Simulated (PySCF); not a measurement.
(Z)-1-bromo-1,2-difluoroprop-1-ene (C3H3BrF2), SMILES C/C(F)=C(\F)Br.

Geometry optimised at B3LYP-D3(BJ)/def2-SVP.

Vertical ionisation energy (IE) and electron affinity (EA) in eV. Rows of orbital energies are one-electron estimates. Where ΔSCF, EOM or ADC give a negative EA the extra electron is unbound and the value depends on the basis.

```
level                                        IE     EA
-----------------------------------------  ----  -----
−ε(HOMO), −ε(LUMO), HF/def2-TZVP (PySCF)   9.81  -3.76
−ε(HOMO), −ε(LUMO), PBE/def2-TZVP (PySCF)   ___    ___
```

**Question.** What belongs in the gaps? (Estimate from the structure and the level; the computed values follow.)

**Answer.** 
- −ε(HOMO), −ε(LUMO), PBE/def2-TZVP (PySCF), IE: 5.79
- −ε(HOMO), −ε(LUMO), PBE/def2-TZVP (PySCF), EA: 1.15
